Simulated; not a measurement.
Band structure of Nb3Au (P1, 4 atoms in the cell).

```
CELL_PARAMETERS angstrom
      1.73914    -2.20603     0.00000
      1.73914     2.20603     0.00000
      0.00000     0.00000     9.35246
ATOMIC_POSITIONS crystal
  Nb 0.47340 0.54183 0.74705
  Nb 0.51012 0.49404 0.24618
  Nb 0.99727 0.02092 0.51328
  Au 0.01921 0.94321 0.99349
```

Computed with PBEsol, PAW files made with PBE (plane waves).

Settings: kpoints.mp_grid.grid = 7 7 2; hamiltonian.xc = pbesol; hamiltonian.pseudopotentials = {kind: paw} (the program's default PAW files); scf.occupations.method = gaussian; scf.occupations.width = 0.2 eV; kpoints.band_path.npoints = 8.

The starting cell comes from a database of computed structures (which also holds hypothetical and non-ambient phases and stackings), without a prior relaxation at this level. Its atoms were displaced at random from the sites of space group no. 65. Spin-orbit coupling is off. Spin polarisation is off.

Levels in eV from the Fermi level, bands 25 to 32:
```csv
point,25,26,27,28,29,30,31,32
Γ,-2.87,-2.29,-1.63,-0.86,-0.76,0.34,1.09,1.60
X,-2.37,-1.73,-1.26,-0.76,1.63,1.83,1.92,2.79
S,-2.09,-1.47,-1.45,-1.07,0.13,1.09,1.52,2.37
R,-1.70,-1.41,-1.26,-0.76,0.00,0.33,0.93,2.35
A,-2.01,-1.56,-0.74,-0.09,0.32,0.60,2.36,2.84
Z,-2.39,-2.30,-1.59,-0.78,-0.51,-0.05,0.91,1.06
Y,-1.94,-1.91,-1.39,-0.14,1.43,1.78,2.23,2.90
X1,-2.37,-1.73,-1.26,-0.76,1.63,1.83,1.92,2.79
A1,-2.01,-1.56,-0.74,-0.09,0.32,0.60,2.36,2.84
T,-1.94,-1.74,-0.85,-0.24,0.90,1.84,2.41,2.65
```

Bands cross the Fermi level along this path, so the cell is metallic at this level.

Keys are those of the program.
